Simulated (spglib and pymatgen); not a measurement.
## TbS$_{2}$ in P4/nmm

Space group P4/nmm, origin choice 1 (No. 129); a = b = 3.866 Å, c = 7.973 Å, α = β = γ = 90.00°

```
atom  site  symmetry       x       y       z
----  ----  --------  ------  ------  ------
Tb      2c       4mm  0.0000  0.5000  0.2734
S       2a      -4m2  0.0000  0.0000  0.0000
S       2c       4mm  0.5000  0.0000  0.3679
```

**Question.** Describe the stacking of atomic layers parallel to (101) and the surface mesh of an ideal cut.

**Answer.** Surface mesh 3.866 Å × 8.861 Å, angle 90.0°, area 34.26 Å². The stacking repeats (up to a lateral shift) every 3.479 Å. Layers (atoms within 0.1 Å grouped), per mesh:

| layer | height (Å) | atoms | gap to next (Å) |
|---|---|---|---|
| 1 | 0.00 | S | 0.46 |
| 2 | 0.46 | S | 0.79 |
| 3 | 1.25 | Tb | 0.16 |
| 4 | 1.41 | Tb | 0.79 |
| 5 | 2.20 | S | 0.46 |
| 6 | 2.66 | S | 0.82 |

Coordinates from mp-7135 of the Materials Project (computed, not measured). Analysis: spglib and pymatgen, 0.01 Å.
